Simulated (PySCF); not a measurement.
Gas-phase reaction: 2 BH2F ⇌ BHF2 + BH + H2

Computed with PySCF and rigid-rotor harmonic-oscillator thermochemistry at 1 bar. † marks an energy on the PBE0/def2-TZVP geometry and frequencies; other levels use their own. MP2 freezes the core. All species are closed-shell singlets. BH2F: computed as isolated molecules; such fragments, hydroxides, amides, oligomers or adducts are transient or little studied in the gas. MP2 isn't extrapolated to the basis-set limit; its ΔH°(298 K) is 353.8 kJ in def2-SVP and 345.1 kJ in def2-TZVPP. The harmonic model lacks anharmonicity and excited electronic states, which grow with temperature; levels with a mode under 35 cm⁻¹ are left out.

| level | ΔE electronic, kJ | ΔH°(298 K), kJ | ΔS°(298 K), J/K | ΔG°(800 K), kJ |
|---|---|---|---|---|
| BLYP/def2-TZVP† | 359 | 336 | 102 | 249 |
| M06-2X/def2-TZVP† | 363 | 340 | 102 | 253 |
| MP2/def2-TZVPP† | 368 | 345 | 102 | 258 |
| PBE/def2-SVP | 388 | 366 | 102 | 278 |
| PBE/def2-TZVP† | 377 | 354 | 102 | 267 |
| PBE0/def2-QZVP† | 381 | 358 | 102 | 271 |
| PBE0/def2-SVP† | 392 | 369 | 102 | 282 |
ΔH° is lowest at BLYP/def2-TZVP† and highest at PBE0/def2-SVP†. No reference value is set beside these.
